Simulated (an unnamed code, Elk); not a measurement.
**Dielectric function and optical constants of Cu2TeSe (model structure)**

Aim: the dielectric function of Cu2TeSe (model structure), and the optical constants that follow from it. The cell was made here by substitution or stacking, whether or not such a phase is known. It was built so: 1 of the 2 Te atoms of the cell replaced by Se in the Pmmn structure of CuTe. The cell is first relaxed with the unnamed code.

Main program and level: Elk 11.2.3 (patched build); DFT, PBEsol, all-electron APW+lo, Dirac cores, scalar-relativistic bands, independent-particle optical response without local fields.

## (1) The starting structure

Symmetry: Pmm2, No. 25, orthorhombic system. The conventional cell has a = 3.060 Å, b = 3.969 Å, c = 6.747 Å, α = 90.00°, β = 90.00°, γ = 90.00°. Te has 4 Cu at 2.53 to 2.68 Å and 2 Te at 3.06 Å nearest. Nearest to Se lie 4 Cu at 2.53 to 2.68 Å. Nearest to Cu lie 2 Se at 2.53 Å and 4 Cu at 2.59 Å and 2 Te at 2.68 Å. Nearest to Cu lie 2 Te at 2.53 Å and 4 Cu at 2.59 Å and 2 Se at 2.68 Å. 1 of the 2 Te atoms of the cell replaced by Se in the Pmmn structure of CuTe. Farther neighbours and most contacts between anions are not listed.

Coordinates:

```cif
data_structure
_symmetry_space_group_name_H-M 'P 1'
_symmetry_Int_Tables_number 1
_cell_length_a 3.0604
_cell_length_b 3.9692
_cell_length_c 6.7473
_cell_angle_alpha 90.000
_cell_angle_beta 90.000
_cell_angle_gamma 90.000
_cell_volume 81.96
loop_
_atom_site_label
_atom_site_type_symbol
_atom_site_fract_x
_atom_site_fract_y
_atom_site_fract_z
_atom_site_occupancy
Te1 Te 0.00000 0.00000 0.22130 1
Se2 Se 0.50000 0.50000 0.77870 1
Cu3 Cu 0.50000 0.00000 0.54730 1
Cu4 Cu 0.00000 0.50000 0.45270 1
```

## (2) Relaxation

The structure was built or cut out here, so it is relaxed before any spectrum is computed.

This step: DFT, PBEsol, plane-wave PAW, default files, scalar-relativistic, relaxation (unnamed code).

File input.yaml:

```yaml
crystal:
  lattice:
    - [3.06035, 0.0, 0.0]
    - [0.0, 3.96924, 0.0]
    - [0.0, 0.0, 6.74732]
  atoms:
    - { symbol: Te, position: [0.0, 0.0, 0.2213] }
    - { symbol: Se, position: [0.5, 0.5, 0.7787] }
    - { symbol: Cu, position: [0.5, 0.0, 0.5473] }
    - { symbol: Cu, position: [0.0, 0.5, 0.4527] }
kpoints:
  mp_grid: { grid: [7, 6, 4] }
scf:
  occupations: { method: fermi_dirac, width: 0.05 }
hamiltonian:
  xc: pbesol
output:
  forces: true
  stress: true
relax:
  f_tol: 0.02
  max_steps: 50
  cell: {}
```

On the command line:

```bash
$ dft run input.yaml --threads 2 --pin off --max-ram 5120MiB --backend cpu --events-out ev --progress --plain --runs-dir out
```

Numbers of over 12 decimals in the logs are rounded to 6 here.

The program printed:

```text
Engine: dft, aarch64-unknown-linux-gnu
Pseudopotentials: kind: paw
Pseudopotential: Te, paw, valence charge 16, recommended cutoff 420 eV (normal), Te.paw
Pseudopotential: Se, paw, valence charge 16, recommended cutoff 420 eV (normal), Se.paw
Pseudopotential: Cu, paw, valence charge 19, recommended cutoff 420 eV (normal), Cu.paw
Functional definition: PBEsol
  exchange = pbesol_x
  correlation = pbesol_c
Crystal: 4 atoms, lattice volume = 81.961 Å³
Basis set: ecut = 420 eV, 1601 PW (Γ), exchange–correlation on 48×54×96 points (8 copies of the dense FFT grid, shifted against one another)
Bands: 42, of which v1, the nominal top of the filled ones, is band 35 counted from 1 (34 counted from 0)
Symmetry: 4 space group operations
Space group: Pmm2 (ITA 25), of the structure as read, at distance tolerance 4.3e-5 Å
k-points: 48 of 168 (time reversal used)
Non-local potential: Te, projectors of the file, l = 0: 2, l = 1: 2, l = 2: 2, l = 3: 2
Non-local potential: Se, projectors of the file, l = 0: 2, l = 1: 2, l = 2: 3, l = 3: 1
Non-local potential: Cu, projectors of the file, l = 0: 3, l = 1: 2, l = 2: 3, l = 3: 1
PAW form: soft (Blöchl's): semilocal exchange-correlation on the pseudo side does not see the compensation charge
PAW frozen core: Te, regenerated for the run's functional, and the local potential with it (the file was generated under x = pbe(κ = 0.804, μ = 0.219515), c = pbe(β = 0.066725))
PAW frozen core: Se, regenerated for the run's functional, and the local potential with it (the file was generated under x = pbe(κ = 0.804, μ = 0.219515), c = pbe(β = 0.066725))
PAW frozen core: Cu, regenerated for the run's functional, and the local potential with it (the file was generated under x = pbe(κ = 0.804, μ = 0.219515), c = pbe(β = 0.066725))
PAW one-centre angular grid: Te, 590 points (default); XC on 64 Gauss nodes
PAW one-centre angular grid: Se, 590 points (default); XC on 64 Gauss nodes
PAW one-centre angular grid: Cu, 590 points (default); XC on 64 Gauss nodes
Initial density: superposition of atomic densities (neutral atoms: chi_scale 0, normalization atom), corrected by the library's trained network
Initial wavefunctions: pseudopotential atomic-orbital guess
Functional: x = pbesol(κ = 0.804, μ = 0.123457), c = pbesol(β = 0.046)
SCF iter   1: F=—  HF=-25503.369760 eV  |F-HF|=—  |Δ(HF+E_count)|=         —  Δρ=1.34e-2  dr2=9.62e-2  ethr=1.77e-3  ⟨swp⟩=6.9  Hψ=8036  notcnv=0  defer=5
preconditioner: auto → LDOS  [metal: Δε(μ)=0.032 eV  Ē_g=8.886 eV  σ=0.050 eV  W_gap=0.16  n_scr=24 (ndim 8)  ℏωp=23.9 eV  f_vac=0.096  D(μ)=2.58/eV (n_scr^D=16)  β→1.0]
SCF iter   2: F=—  HF=-25503.402149 eV  |F-HF|=—  |Δ(HF+E_count)|=   3.24e-2  Δρ=1.78e-2  dr2=1.51e-1  ethr=1.37e-4  ⟨swp⟩=2.2  Hψ=4329  notcnv=0  defer=96
SCF iter   3: F=—  HF=-25503.357833 eV  |F-HF|=—  |Δ(HF+E_count)|=   4.43e-2  Δρ=7.42e-3  dr2=2.72e-2  ethr=1.37e-4  ⟨swp⟩=2.2  Hψ=3855  notcnv=0  defer=96
SCF iter   4: F=—  HF=-25503.352571 eV  |F-HF|=—  |Δ(HF+E_count)|=   5.26e-3  Δρ=2.76e-3  dr2=4.01e-3  ethr=3.88e-5  ⟨swp⟩=2.0  Hψ=3081  notcnv=0  defer=96
SCF iter   5: F=—  HF=-25503.351813 eV  |F-HF|=—  |Δ(HF+E_count)|=   7.58e-4  Δρ=5.84e-4  dr2=2.19e-4  ethr=5.72e-6  ⟨swp⟩=2.0  Hψ=2480  notcnv=0  defer=96
SCF iter   6: F=—  HF=-25503.351782 eV  |F-HF|=—  |Δ(HF+E_count)|=   3.14e-5  Δρ=1.27e-4  dr2=1.14e-5  ethr=3.14e-7  ⟨swp⟩=2.0  Hψ=2499  notcnv=0  defer=96
SCF iter   7: F=—  HF=-25503.351774 eV  |F-HF|=—  |Δ(HF+E_count)|=   7.89e-6  Δρ=3.46e-5  dr2=6.73e-7  ethr=1.62e-8  ⟨swp⟩=2.0  Hψ=2627  notcnv=0  defer=96
SCF iter   8: F=—  HF=-25503.351774 eV  |F-HF|=—  |Δ(HF+E_count)|=   8.82e-8  Δρ=1.83e-5  dr2=1.93e-7  ethr=1.43e-10  ⟨swp⟩=5.0  Hψ=7854  notcnv=0
SCF iter   9: F=-25503.351774 eV  HF=-25503.351774 eV  |F-HF|=2.24e-8  |Δ(HF+E_count)|=   2.11e-8  Δρ=6.29e-6  dr2=2.81e-8  ethr=1.43e-10  ⟨swp⟩=4.0  Hψ=6295  notcnv=0
SCF 1 converged in 9 iterations: F = -25503.351774 eV  dr2 = 2.81e-8
  greatest PAW one-centre occupation: 1.000 electrons in one spin orbital (limit 2), on the Cu atom at site 2 (counted from 0), in its partial waves of l = 0
relax step   1: F+E_penalty+E_count = -25503.35177402 eV  Δ(F+E_penalty+E_count) = +0.000e0 eV  max|allowed force component| = 1.035e0 eV/Å  Δτ_max = 0.0000 Å  P = -2.315 GPa  Ω = 81.961 Å³  (9 SCF iters, dr2 threshold 1.00e-7 eV, accepted)
Crystal: 4 atoms, lattice volume = 79.191 Å³
Basis set: ecut = 420 eV, 1517 PW (Γ), exchange–correlation on 48×54×96 points (8 copies of the dense FFT grid, shifted against one another)
Initial density: handed on by an earlier stage of this run
Initial wavefunctions: those handed on with the density
iter 1 solved again at ethr=2.81e-5 eV; its pass at ethr=3.10e-3 eV (dr2=1.97e-2 eV) is discarded
SCF iter   1: F=—  HF=-25503.482579 eV  |F-HF|=—  |Δ(HF+E_count)|=         —  Δρ=6.54e-3  dr2=1.96e-2  ethr=2.81e-5  ⟨swp⟩=2.3  Hψ=9505  notcnv=0
preconditioner: auto → LDOS  [metal: Δε(μ)=0.038 eV  Ē_g=9.082 eV  σ=0.050 eV  W_gap=0.19  n_scr=24 (ndim 8)  ℏωp=24.3 eV  f_vac=0.073  D(μ)=2.55/eV (n_scr^D=16)  β→1.0]
SCF iter   2: F=—  HF=-25503.481717 eV  |F-HF|=—  |Δ(HF+E_count)|=   8.62e-4  Δρ=4.58e-3  dr2=1.01e-2  ethr=2.81e-5  ⟨swp⟩=2.0  Hψ=3906  notcnv=0
SCF iter   3: F=—  HF=-25503.479714 eV  |F-HF|=—  |Δ(HF+E_count)|=   2.00e-3  Δρ=3.54e-3  dr2=5.92e-3  ethr=1.44e-5  ⟨swp⟩=2.0  Hψ=4032  notcnv=0
SCF iter   4: F=—  HF=-25503.478576 eV  |F-HF|=—  |Δ(HF+E_count)|=   1.14e-3  Δρ=1.63e-3  dr2=1.34e-3  ethr=8.46e-6  ⟨swp⟩=2.1  Hψ=2306  notcnv=0
SCF iter   5: F=—  HF=-25503.478305 eV  |F-HF|=—  |Δ(HF+E_count)|=   2.71e-4  Δρ=5.09e-4  dr2=1.36e-4  ethr=1.92e-6  ⟨swp⟩=2.0  Hψ=2431  notcnv=0
SCF iter   6: F=—  HF=-25503.478280 eV  |F-HF|=—  |Δ(HF+E_count)|=   2.50e-5  Δρ=8.15e-5  dr2=3.75e-6  ethr=1.94e-7  ⟨swp⟩=2.0  Hψ=2678  notcnv=0
SCF iter   7: F=—  HF=-25503.478280 eV  |F-HF|=—  |Δ(HF+E_count)|=   1.57e-7  Δρ=2.61e-5  dr2=4.67e-7  ethr=5.36e-9  ⟨swp⟩=2.2  Hψ=2559  notcnv=0
SCF iter   8: F=-25503.478279 eV  HF=-25503.478279 eV  |F-HF|=6.76e-8  |Δ(HF+E_count)|=   3.92e-8  Δρ=9.96e-6  dr2=7.30e-8  ethr=5.71e-10  ⟨swp⟩=4.1  Hψ=6856  notcnv=0
SCF 2 converged in 8 iterations: F = -25503.478279 eV  dr2 = 7.30e-8
relax step   2: F+E_penalty+E_count = -25503.47827941 eV  Δ(F+E_penalty+E_count) = -1.265e-1 eV  max|allowed force component| = 4.465e-1 eV/Å  Δτ_max = 0.0549 Å  P = -0.270 GPa  Ω = 79.191 Å³  energy of the carried Pulay correction = +8.879e-4 eV  (8 SCF iters, dr2 threshold 4.00e-7 eV, accepted)
Crystal: 4 atoms, lattice volume = 79.125 Å³
[...]
SCF iter   2: F=—  HF=-25503.517229 eV  |F-HF|=—  |Δ(HF+E_count)|=   6.41e-3  Δρ=2.89e-3  dr2=6.55e-3  ethr=6.75e-5  ⟨swp⟩=2.3  Hψ=3144  notcnv=0
SCF iter   3: F=—  HF=-25503.516988 eV  |F-HF|=—  |Δ(HF+E_count)|=   2.41e-4  Δρ=1.91e-3  dr2=5.10e-3  ethr=9.35e-6  ⟨swp⟩=2.0  Hψ=3635  notcnv=0  defer=2
SCF iter   4: F=—  HF=-25503.515927 eV  |F-HF|=—  |Δ(HF+E_count)|=   1.06e-3  Δρ=1.86e-3  dr2=1.82e-3  ethr=7.29e-6  ⟨swp⟩=2.0  Hψ=3281  notcnv=0  defer=2
SCF iter   5: F=—  HF=-25503.515606 eV  |F-HF|=—  |Δ(HF+E_count)|=   3.22e-4  Δρ=5.40e-4  dr2=1.76e-4  ethr=2.60e-6  ⟨swp⟩=2.0  Hψ=2438  notcnv=0  defer=2
SCF iter   6: F=—  HF=-25503.515564 eV  |F-HF|=—  |Δ(HF+E_count)|=   4.18e-5  Δρ=1.42e-4  dr2=1.29e-5  ethr=2.51e-7  ⟨swp⟩=2.4  Hψ=2738  notcnv=0  defer=2
SCF iter   7: F=—  HF=-25503.515563 eV  |F-HF|=—  |Δ(HF+E_count)|=   1.10e-6  Δρ=4.07e-5  dr2=1.33e-6  ethr=1.84e-8  ⟨swp⟩=2.2  Hψ=2565  notcnv=0  defer=2
SCF iter   8: F=-25503.515562 eV  HF=-25503.515563 eV  |F-HF|=1.52e-7  |Δ(HF+E_count)|=   1.20e-7  Δρ=1.41e-5  dr2=1.62e-7  ethr=5.71e-10  ⟨swp⟩=4.4  Hψ=7056  notcnv=0
SCF 3 converged in 8 iterations: F = -25503.515562 eV  dr2 = 1.62e-7
relax step   3: F+E_penalty+E_count = -25503.51556236 eV  Δ(F+E_penalty+E_count) = -3.728e-2 eV  max|allowed force component| = 1.278e-1 eV/Å  Δτ_max = 0.0513 Å  P = -0.004 GPa  Ω = 79.125 Å³  energy of the carried Pulay correction = +9.096e-4 eV  (8 SCF iters, dr2 threshold 4.00e-7 eV, accepted)
[...]
relax step   4: F+E_penalty+E_count = -25503.51946246 eV  Δ(F+E_penalty+E_count) = -3.900e-3 eV  max|allowed force component| = 5.757e-2 eV/Å  Δτ_max = 0.0203 Å  P = +0.086 GPa  Ω = 79.643 Å³  energy of the carried Pulay correction = +7.410e-4 eV  (7 SCF iters, dr2 threshold 4.00e-7 eV, accepted)
[...]
relax step   5: F+E_penalty+E_count = -25503.52173470 eV  Δ(F+E_penalty+E_count) = -2.272e-3 eV  max|allowed force component| = 5.727e-2 eV/Å  Δτ_max = 0.0177 Å  P = -0.115 GPa  Ω = 80.106 Å³  energy of the carried Pulay correction = +5.915e-4 eV  (7 SCF iters, dr2 threshold 4.00e-7 eV, accepted)
[...]
relax step   6: F+E_penalty+E_count = -25503.52250109 eV  Δ(F+E_penalty+E_count) = -7.664e-4 eV  max|allowed force component| = 6.469e-3 eV/Å  Δτ_max = 0.0166 Å  P = -0.025 GPa  Ω = 80.230 Å³  energy of the carried Pulay correction = +5.515e-4 eV  (7 SCF iters, dr2 threshold 2.05e-7 eV, accepted)
[...]
relax step   7: F+E_penalty+E_count = -25503.52257744 eV  Δ(F+E_penalty+E_count) = -7.636e-5 eV  max|allowed force component| = 1.266e-2 eV/Å  Δτ_max = 0.0031 Å  P = -0.042 GPa  Ω = 80.268 Å³  energy of the carried Pulay correction = +5.392e-4 eV  (6 SCF iters, dr2 threshold 4.98e-8 eV, accepted)
[...]
relax step   8: F+E_penalty+E_count = -25503.52259300 eV  Δ(F+E_penalty+E_count) = -1.555e-5 eV  max|allowed force component| = 6.903e-4 eV/Å  Δτ_max = 0.0019 Å  P = +0.013 GPa  Ω = 80.305 Å³  energy of the carried Pulay correction = +5.272e-4 eV  (7 SCF iters, dr2 threshold 9.94e-9 eV, accepted)
Basis set: ecut = 420 eV, 1569 PW (Γ), exchange–correlation on 48×54×90 points (8 copies of the dense FFT grid, shifted against one another)
Initial wavefunctions: pseudopotential atomic-orbital guess (no wavefunctions were taken with the density)
iter 1 solved again at ethr=1.53e-7 eV; its pass at ethr=3.10e-3 eV (dr2=1.07e-4 eV) is discarded
SCF iter   1: F=—  HF=-25503.521593 eV  |F-HF|=—  |Δ(HF+E_count)|=         —  Δρ=3.49e-4  dr2=2.32e-6  ethr=1.53e-7  ⟨swp⟩=3.7  Hψ=12884  notcnv=0
preconditioner: auto → LDOS  [metal: Δε(μ)=0.011 eV  Ē_g=9.187 eV  σ=0.050 eV  W_gap=0.05  n_scr=24 (ndim 8)  ℏωp=24.2 eV  f_vac=0.083  D(μ)=2.15/eV (n_scr^D=12)  β→1.0]
SCF iter   2: F=—  HF=-25503.521974 eV  |F-HF|=—  |Δ(HF+E_count)|=   3.81e-4  Δρ=1.21e-4  dr2=8.24e-6  ethr=3.31e-9  ⟨swp⟩=2.0  Hψ=3703  notcnv=0
SCF iter   3: F=—  HF=-25503.521973 eV  |F-HF|=—  |Δ(HF+E_count)|=   1.19e-6  Δρ=3.74e-5  dr2=1.16e-6  ethr=3.31e-9  ⟨swp⟩=2.0  Hψ=3691  notcnv=0
SCF iter   4: F=—  HF=-25503.521973 eV  |F-HF|=—  |Δ(HF+E_count)|=   1.79e-7  Δρ=4.53e-5  dr2=9.92e-7  ethr=1.66e-9  ⟨swp⟩=2.0  Hψ=3691  notcnv=0
SCF iter   5: F=—  HF=-25503.521973 eV  |F-HF|=—  |Δ(HF+E_count)|=   1.71e-7  Δρ=2.35e-5  dr2=2.75e-7  ethr=1.42e-9  ⟨swp⟩=2.3  Hψ=2558  notcnv=0
SCF iter   6: F=—  HF=-25503.521973 eV  |F-HF|=—  |Δ(HF+E_count)|=   5.50e-8  Δρ=5.79e-6  dr2=1.72e-8  ethr=3.93e-10  ⟨swp⟩=2.0  Hψ=2469  notcnv=0
SCF iter   7: F=—  HF=-25503.521973 eV  |F-HF|=—  |Δ(HF+E_count)|=   1.49e-9  Δρ=8.06e-7  dr2=3.17e-10  ethr=2.46e-11  ⟨swp⟩=2.0  Hψ=2617  notcnv=0
SCF iter   8: F=-25503.521973 eV  HF=-25503.521973 eV  |F-HF|=2.55e-11  |Δ(HF+E_count)|=  1.46e-10  Δρ=1.90e-7  dr2=2.34e-11  ethr=1.00e-12  ⟨swp⟩=3.9  Hψ=8555  notcnv=0
SCF 9 converged in 8 iterations: F = -25503.521973 eV  dr2 = 2.34e-11
relax step   9: F+E_penalty+E_count = -25503.52197290 eV  Δ(F+E_penalty+E_count) = +6.201e-4 eV  max|allowed force component| = 6.979e-4 eV/Å  Δτ_max = 0.0000 Å  P = +0.017 GPa  Ω = 80.305 Å³  stress off target by 2.12e-2 GPa  SCF on the basis re-selected at this cell (its energy is not comparable with the rows above)  (8 SCF iters)
basis re-selected at this cell: Δ(F+E_penalty+E_count) = +6.201e-4 eV, ΔP = +0.005 GPa vs the last step (what re-selecting the basis moved, of the pressure what is left beyond the Pulay correction that the steps carried, after the strain that the cell walked since its last selection, with what the two solves' SCF thresholds leave and, on support functions, any second-order correction that the steps lacked; it is no measure of the basis error at this ecutwfc). The dense FFT grid was sized anew with the basis: this SCF ran on 24×27×45 points, the steps before it on 24×27×48, so part of this shift can come from that change (see relax.cell in the input reference). [rest of the remark cut]
SCF converged after 8 iterations
Free energy (F): -25503.521973 eV
Harris-Foulkes:  -25503.521973 eV  (|F-HF|=2.55e-11)
Internal energy: -25503.504428 eV  (E = F + TS)
E sigma→0 (E₀):  -25503.513200 eV
Entropy (-TS):   -0.017545 eV (-4.386 meV/atom)
Fermi energy:    11.046718 eV
--- Per-component energies (eV) ---
  E_band       = -1505.978926
  E_kinetic    = 899.951621
  E_local      = -16272.740161  (includes V_loc(G=0)·N_el)
  E_nonlocal   = -108.820171
  E_hartree    = 7740.662725
  E_xc         = -404.282282
  E_vxc        = -432.443871  (∫ρ·V_xc dr)
  E_paw        = -9711.776855  (= ΣΔE_a)
  E_vpaw       = -1073.251652  (= ΣTr[D̂ρ^β])
  E_aug_tail   = -0.000242  (compensation charges beyond the density's cutoff)
  E_ewald      = -7648.294732
  E_core_change = 1.795670  (= ΣΔE_core)
  E_smearing   = -0.017545  (= −TS)
  E_closure    = -0.000000  (closes the sum)
  Σ components = -25503.521973   (vs F -25503.521973, Δ=0.00e0)
--- Forces (eV/Å), atoms counted from 1 ---
  atom   1  Te    -0.00000000     0.00000000     0.00049259
  atom   2  Se     0.00000000    -0.00000000     0.00038819
  atom   3  Cu     0.00000000     0.00000000    -0.00069798
  atom   4  Cu     0.00000000    -0.00000000    -0.00018321
  max |Σ_I F_I| component: 4.07e-7 eV/Å
--- Stress (GPa, compression-positive) ---
        0.012297      -0.000000      -0.000000
       -0.000000       0.018207      -0.000000
       -0.000000      -0.000000       0.021151
  P = ⅓ Tr σ = 0.0172 GPa (0.172 kbar)
--- Relaxed structure (8 steps of the walk, 8 accepted, 1 SCFs on fresh bases) ---
  F+E_penalty+E_count = -25503.52197290 eV   max|allowed force component| = 6.979e-4 eV/Å   (the final SCF, on the basis selected at the relaxed cell)
  cell:  # Å, volume = 80.3054 Å³
    - [3.127415, -5.827804074952718e-19, 0]
    - [-7.558597234455299e-19, 3.895873, 0]
    - [0, 0, 6.591043]
  atoms:
    - { symbol: Te, position: [0, 0, 0.211549] }
    - { symbol: Se, position: [0.500000, 0.500000, 0.762584] }
    - { symbol: Cu, position: [0.500000, 0, 0.555223] }
    - { symbol: Cu, position: [0, 0.500000, 0.470644] }
```

Wall time 56 s (2 threads of Arm Neoverse V2, shared host); peak memory 0.43 GiB; 1.8 min of CPU time.

Step by step:

```
step  energy less that of the first step (eV)  largest force component (eV/Å)  pressure (GPa)  volume (Å³)
   1                                   0.0000                          1.0352           -2.31        81.96
   2                                  -0.1265                          0.4465           -0.27        79.19
   3                                  -0.1638                          0.1278            0.00        79.12
   4                                  -0.1677                          0.0576            0.09        79.64
   5                                  -0.1700                          0.0573           -0.11        80.11
   6                                  -0.1707                          0.0065           -0.03        80.23
   7                                  -0.1708                          0.0127           -0.04        80.27
   8                                  -0.1708                          0.0007            0.01        80.31
  9*                                  -0.1702                          0.0007            0.02        80.31
```

Relaxation steps marked * repeat the geometry before them on a plane-wave basis chosen anew for their cell, so energy and pressure can jump there.

Forces are held to the 4 operations that the run works with; a distortion that breaks them can't arise in this run.

```
conventional cell, symmetrised  before  after  change
                         a (Å)   3.060  3.127  +2.2 %
                         b (Å)   3.969  3.896  -1.8 %
                         c (Å)   6.747  6.591  -2.3 %
              volume (Å³/atom)   20.49  20.08  -2.0 %
```

The atoms that moved most (Å, as changes of fractional coordinates times the final cell):

```
atom     dx     dy      dz  length
 Cu4  0.000  0.000   0.118   0.118
 Se2  0.000  0.000  -0.106   0.106
 Te1  0.000  0.000  -0.064   0.064
 Cu3  0.000  0.000   0.052   0.052
```

The relaxed structure:

```cif
data_structure
_symmetry_space_group_name_H-M 'P 1'
_symmetry_Int_Tables_number 1
_cell_length_a 3.1274
_cell_length_b 3.8959
_cell_length_c 6.5910
_cell_angle_alpha 90.000
_cell_angle_beta 90.000
_cell_angle_gamma 90.000
_cell_volume 80.31
loop_
_atom_site_label
_atom_site_type_symbol
_atom_site_fract_x
_atom_site_fract_y
_atom_site_fract_z
_atom_site_occupancy
Te1 Te 0.00000 0.00000 0.21155 1
Se2 Se 0.50000 0.50000 0.76258 1
Cu3 Cu 0.50000 0.00000 0.55522 1
Cu4 Cu 0.00000 0.50000 0.47064 1
```

The relaxation ends with a largest force component of 7.0e-4 eV/Å and a pressure of 0.02 GPa.

(Continued in part 2 of 3.)

[Machine, clock and banner lines and Python warnings are left out of the logs.]

[Logs are printed without paths, hosts, clocks, repeated set-up lines and the standing remarks that a program may print on its own settings, such as how far it seeks lower states.]

[Hosts, paths, dates, database ids (printed as entryN), source tags and the programs' standing remarks are cut or masked in the printed files.]
